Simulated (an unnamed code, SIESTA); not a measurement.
## One structure in several programs: TiZn₃ (P1, 4 atoms in the cell)

Relaxation of cell and atoms.

```xyz
4
Lattice="3.8808 0.0000 0.0000 0.0000 3.8808 0.0000 0.0000 0.0000 3.8808" Properties=species:S:1:pos:R:3 pbc="T T T"
Ti    -0.0178     0.0377     0.0039
Zn     0.0096     1.9335     1.9228
Zn     1.9921     0.0181     1.9432
Zn     1.8969     1.8915     0.0109
```

Shared settings, as the unnamed code writes them: kpoints.mp_grid.grid = 5 5 5; scf.occupations.method = fermi_dirac; scf.occupations.width = 0.136 eV. Potentials and cutoffs stand in the table.

| code | model | final volume (Å³/atom) | cutoff |
|---|---|---|---|
| SIESTA | GGA PBEsol, numerical atomic orbitals TZP, PseudoDojo PBEsol standard norm-conserving potentials (rewritten from UPF to PSML) | 14.10 | grid 400 Ry |
| unnamed code | PBEsol, default PAW files made with PBE | 14.36 | default |

On the unnamed code's run: spin polarisation is off.

The spread over the programs that give each value: final volume within 0.26 Å³/atom.

SIESTA uses small atom-centred bases, whose incompleteness enters pressures, forces and empty levels differently from a plane-wave cutoff. The programs treat the finite-basis stress differently while the cell relaxes: the unnamed code adds an estimate of it.

The starting cell comes from a database of computed structures (which also holds hypothetical and non-ambient phases and stackings), without a prior relaxation at this level. Its atoms were displaced at random from the sites of space group no. 221.

Keys are those of the unnamed code.
